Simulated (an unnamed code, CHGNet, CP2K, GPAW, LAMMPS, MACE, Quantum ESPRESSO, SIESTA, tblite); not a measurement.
**A faulty CP2K run on aqueous Li+ and I-, 1.5 mol of salt per kg of water at 360 K (110 atoms)**

Program: CP2K 2026.2, a calculation on a cell of 36 O, 72 H, 1 Li and 1 I, 10.4 Å³ an atom.

Contents of input.inp:

```
&GLOBAL
  PROJECT cell
  RUN_TYPE ENERGY_FORCE
  PRINT_LEVEL LOW
&END GLOBAL
&FORCE_EVAL
  METHOD QS
  STRESS_TENSOR ANALYTICAL
  &DFT
    BASIS_SET_FILE_NAME BASIS_MOLOPT
    POTENTIAL_FILE_NAME GTH_POTENTIALS
    &MGRID
      CUTOFF 600
      REL_CUTOFF 50
      NGRIDS 5
    &END MGRID
    &QS
      EPS_DEFAULT 1.0E-12
    &END QS
    &SCF
      SCF_GUESS ATOMIC
      EPS_SCF 1.0E-06
      MAX_SCF 50
      &DIAGONALIZATION
        ALGORITHM STANDARD
      &END DIAGONALIZATION
      &SMEAR ON
        METHOD FERMI_DIRAC
        ELECTRONIC_TEMPERATURE [K] 580
      &END SMEAR
      &MIXING
        METHOD BROYDEN_MIXING
        ALPHA 0.3
        NBROYDEN 8
      &END MIXING
      &PRINT
        &RESTART OFF
        &END RESTART
      &END PRINT
    &END SCF
    &XC
      &XC_FUNCTIONAL PBE
      &END XC_FUNCTIONAL
    &END XC
    &PRINT
      &MULLIKEN ON
      &END MULLIKEN
      &LOWDIN ON
      &END LOWDIN
      &MO ON
        EIGENVALUES T
        OCCUPATION_NUMBERS T
        MO_INDEX_RANGE 138 149
        &EACH
          QS_SCF 0
        &END EACH
        ADD_LAST NUMERIC
      &END MO
    &END PRINT
  &END DFT
  &SUBSYS
    &CELL
      A 10.44226 0.00000 0.00000
      B 0.00000 10.44226 0.00000
      C 0.00000 0.00000 10.44226
    &END CELL
    &COORD
      O 4.42867 0.32841 0.52002
      H 4.01787 0.34574 1.43153
      H 4.75133 1.24461 0.28236
      O 1.91448 0.55156 5.84631
      H 2.65171 0.25270 6.45227
      H 1.67546 1.49993 6.05463
      O 5.08538 1.64977 5.28076
      H 5.48866 0.73461 5.27616
      H 4.40120 1.70888 6.00764
      O 7.56584 7.55832 6.06142
[... 96 atom lines left out ...]
      H 1.73655 7.87900 5.20338
      H 1.03117 6.65673 4.38189
      Li 9.18679 1.08725 2.33374
      I 9.14063 1.86937 7.67172
    &END COORD
    &KIND O
      BASIS_SET DZVP-MOLOPT-SR-GTH-q6
      POTENTIAL GTH-PBE-q6
    &END KIND
    &KIND H
      BASIS_SET DZVP-MOLOPT-SR-GTH-q1
      POTENTIAL GTH-PBE-q1
    &END KIND
    &KIND Li
      BASIS_SET DZVP-MOLOPT-SR-GTH-q3
      POTENTIAL GTH-PBE-q3
    &END KIND
    &KIND I
      BASIS_SET DZVP-MOLOPT-SR-GTH-q7
      POTENTIAL GTH-PBE-q7
    &END KIND
  &END SUBSYS
  &PRINT
    &FORCES ON
    &END FORCES
    &STRESS_TENSOR ON
    &END STRESS_TENSOR
  &END PRINT
&END FORCE_EVAL
```

Run with:

```
$ OMP_NUM_THREADS=2 cp2k.psmp -i input.inp > output.txt
```

The program printed:

```text
CP2K| version string:                                       CP2K version 2026.2
 CP2K| Input file name                                                 input.inp
 GLOBAL| Basis set file name                                        BASIS_MOLOPT
 GLOBAL| Potential file name                                      GTH_POTENTIALS
 GLOBAL| Run type                                                   ENERGY_FORCE
 GLOBAL| Total number of message passing processes                             1
 GLOBAL| Number of threads for this process                                    2
 *   ___                                                                       *
 *  /   \                                                                      *
 * [ABORT]                                                                     *
 *  \___/             Extra MOs (ADDED_MOS) are required for smearing          *
 *    |                                                                        *
 *  O/|                                                                        *
 * /| |                                                                        *
```

Wall time 0.68 s (2 threads of Arm Neoverse V2, shared host); peak memory 0.15 GiB.

Banners, paths, timers and routine set-up lines are dropped from the logs unmarked, and long logs keep their key lines alone; longer cuts are marked.

**Question.** Which part of the input is at fault, and how is it mended?

Smearing without added orbitals: added orbitals 0. Mend: give ADDED_MOS, enough empty orbitals to hold the smearing.

The program stopped at the start.

[Also dropped from logs without a mark: logging warnings of Python, and SIESTA's first energy breakdown and zero terms.]

[Logs are printed without paths, hosts, clocks, repeated set-up lines and the standing remarks that a program may print on its own settings, such as how far it seeks lower states.]

[Hosts, paths, dates, database ids (printed as entryN), source tags and the programs' standing remarks are cut or masked in the printed files.]

[This study's Quantum ESPRESSO runs used version 7.5.]
